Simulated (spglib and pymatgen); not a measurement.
```cif
data_Mn8S32Sc16
_chemical_formula_sum 'Sc16 Mn8 S32'
_space_group_name_H-M_alt 'Fd-3m :1'
_space_group_IT_number 227
_space_group_name_Hall 'F 4d 2 3 -1d'
_cell_length_a 10.61285
_cell_length_b 10.61285
_cell_length_c 10.61285
_cell_angle_alpha 90.000
_cell_angle_beta 90.000
_cell_angle_gamma 90.000
loop_
_atom_site_label
_atom_site_type_symbol
_atom_site_symmetry_multiplicity
_atom_site_Wyckoff_symbol
_atom_site_fract_x
_atom_site_fract_y
_atom_site_fract_z
_atom_site_occupancy
Sc1 Sc 16 c 0.12500 0.12500 0.12500 1
Mn1 Mn 8 b 0.50000 0.50000 0.50000 1
S1 S 32 e 0.36851 0.36851 0.36851 1
```

Problem. How many optical modes are there at Γ, of which symmetry, and which show in IR and Raman spectra?

Solution. Point group m-3m, 14 atoms in the primitive cell, 42 modes. Γ = A1g + Eg + T1g + 3T2g + 2A2u + 2Eu + 5T1u + 2T2u. Acoustic: T1u. IR active: 4T1u. Raman active: A1g + Eg + 3T2g. Silent: T1g + 2A2u + 2Eu + 2T2u. (Labels as in phonopy's character tables, standard setting.)

Structure: Materials Project mp-3930, relaxed with DFT. (spglib and pymatgen; tolerance 0.01 Å.)
